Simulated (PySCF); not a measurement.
Gas-phase reaction: GeI₄ + Cl₂ ⇌ GeCl₂ + 2 I₂

Method: PySCF energies plus ideal-gas RRHO corrections (1 bar). † marks an energy on the PBE0/def2-TZVP geometry and frequencies; other levels use their own. CCSD(T) freezes the core. All species are closed-shell singlets. B3LYP is the form with VWN-RPA correlation. I: scalar-relativistic def2 core potential, no spin-orbit coupling. Ge: all electrons, no relativistic terms. CCSD(T) isn't extrapolated to the basis-set limit. The harmonic model lacks anharmonicity and excited electronic states, which grow with temperature; levels with a mode under 35 cm⁻¹ are left out. Soft modes under 120 cm⁻¹ make the harmonic entropy rough for GeI₄.

```json
[
 {"level": "B3LYP/def2-TZVP†", "ΔE electronic, kJ": "-3", "ΔH°(298 K), kJ": "-7", "ΔS°(298 K), J/K": "162", "ΔG°(1000 K), kJ": "-163"},
 {"level": "BLYP/def2-TZVP†", "ΔE electronic, kJ": "-24", "ΔH°(298 K), kJ": "-28", "ΔS°(298 K), J/K": "162", "ΔG°(1000 K), kJ": "-184"},
 {"level": "CCSD(T)/def2-SVP†", "ΔE electronic, kJ": "51", "ΔH°(298 K), kJ": "47", "ΔS°(298 K), J/K": "162", "ΔG°(1000 K), kJ": "-109"},
 {"level": "HF/def2-TZVP†", "ΔE electronic, kJ": "12", "ΔH°(298 K), kJ": "7", "ΔS°(298 K), J/K": "162", "ΔG°(1000 K), kJ": "-149"},
 {"level": "M06-2X/def2-TZVP†", "ΔE electronic, kJ": "58", "ΔH°(298 K), kJ": "53", "ΔS°(298 K), J/K": "162", "ΔG°(1000 K), kJ": "-102"},
 {"level": "PBE/def2-SVP", "ΔE electronic, kJ": "27", "ΔH°(298 K), kJ": "23", "ΔS°(298 K), J/K": "160", "ΔG°(1000 K), kJ": "-131"},
 {"level": "PBE/def2-TZVP†", "ΔE electronic, kJ": "28", "ΔH°(298 K), kJ": "24", "ΔS°(298 K), J/K": "162", "ΔG°(1000 K), kJ": "-132"},
 {"level": "PBE0/def2-SVP†", "ΔE electronic, kJ": "43", "ΔH°(298 K), kJ": "38", "ΔS°(298 K), J/K": "162", "ΔG°(1000 K), kJ": "-117"},
 {"level": "PBE0/def2-TZVP", "ΔE electronic, kJ": "46", "ΔH°(298 K), kJ": "41", "ΔS°(298 K), J/K": "162", "ΔG°(1000 K), kJ": "-115"},
 {"level": "ωB97M-V/def2-TZVP†", "ΔE electronic, kJ": "41", "ΔH°(298 K), kJ": "37", "ΔS°(298 K), J/K": "162", "ΔG°(1000 K), kJ": "-119"},
 {"level": "ωB97X-V/def2-TZVP†", "ΔE electronic, kJ": "53", "ΔH°(298 K), kJ": "49", "ΔS°(298 K), J/K": "162", "ΔG°(1000 K), kJ": "-107"}
]
```
ΔH° is lowest at BLYP/def2-TZVP† and highest at M06-2X/def2-TZVP†. No reference value is set beside these.
